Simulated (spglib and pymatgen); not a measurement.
The cell below is in an arbitrary setting: basis, origin, orientation and order of atoms are not standard.

```yaml
crystal:
  lattice:
    - [0.61658, 1.50162, -6.68453]
    - [4.02804, 5.57589, 0.00000]
    - [5.02363, -1.50162, 6.68453]
  atoms:
    - { symbol: H, position: [0.26026, 0.27103, 0.67251] }
    - { symbol: H, position: [0.29216, 0.02643, 0.71181] }
    - { symbol: H, position: [0.67026, 0.08143, 0.70571] }
    - { symbol: H, position: [0.63836, 0.32603, 0.66641] }
    - { symbol: Mg, position: [0.70706, 0.38283, 0.12371] }
    - { symbol: Mg, position: [0.22346, 0.96963, 0.25451] }
    - { symbol: Mo, position: [0.84746, 0.79643, 0.32301] }
    - { symbol: Mo, position: [0.08306, 0.55603, 0.05521] }
    - { symbol: O, position: [0.06926, 0.31633, 0.16921] }
    - { symbol: O, position: [0.58416, 0.90743, 0.31371] }
    - { symbol: O, position: [0.86126, 0.03613, 0.20901] }
    - { symbol: O, position: [0.34636, 0.44503, 0.06451] }
    - { symbol: O, position: [0.80116, 0.14823, 0.80731] }
    - { symbol: O, position: [0.12936, 0.20423, 0.57091] }
    - { symbol: O, position: [0.64386, 0.81353, 0.69621] }
    - { symbol: O, position: [0.65056, 0.70663, 0.08151] }
    - { symbol: O, position: [0.27996, 0.64583, 0.29671] }
    - { symbol: O, position: [0.28666, 0.53893, 0.68201] }
```

Problem. Reduce this cell to its standard setting and name the space group.

Solution. Triclinic, point group -1, Pearson symbol aP18; the primitive cell holds 18 atoms. Sites, in one of the equivalent choices of origin:

Space group P-1 (No. 2); a = 5.640 Å, b = 5.804 Å, c = 6.879 Å, α = 100.65°, β = 95.14°, γ = 106.13°

```tsv
atom	site	symmetry	x	y	z
Mg	2i	1	0.3588	0.2934	0.8072
H	2i	1	0.0782	0.5948	0.1884
H	2i	1	0.8729	0.3502	0.1958
Mo	2i	1	0.2541	0.1202	0.2517
O	2i	1	0.3798	0.3599	0.1239
O	2i	1	0.3556	0.8627	0.1715
O	2i	1	0.3558	0.2312	0.5057
O	2i	1	0.9228	0.0304	0.2071
O	2i	1	0.0902	0.4720	0.7823
```

Coordinates from mp-24620 of the Materials Project (computed, not measured). Analysis: spglib and pymatgen, 0.01 Å.
